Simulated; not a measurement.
gadolinium atom (Gd), multiplicity 9 (core potentials on Gd). Base run: HF/def2-SVP run with an electronic-structure code.

The program was given this input:
Input for the program:
```yaml
crystal:
  periodic: [false, false, false]
  atoms:
    - {symbol: Gd, position_ang: [0.00000000, 0.00000000, 0.00000000]}
basis:
  gaussian:
    orbitals: def2-SVP
hamiltonian:
  xc: hf
magnetization: {spin_polarized: true, initial_magnetization: 8}
```

The base run was repeated with changes; each row names its change, and settings that it needs were set with it.

```
change              basis functions      E (Eh)  core-seconds (rough)
------------------  ---------------  ----------  --------------------
base                             77  -763.38974                    20
basis = def2-SV(P)               68  -763.38952                    10
basis = def2-TZVP                92  -763.40463                    20
basis = def2-TZVPP              101  -763.40465                    30
basis = def2-QZVP               117  -763.40954                    50
basis = def2-QZVPP              137  -763.40965                    70
```

Totals compare only among sets that treat the same electrons; sets with core potentials leave the core out.
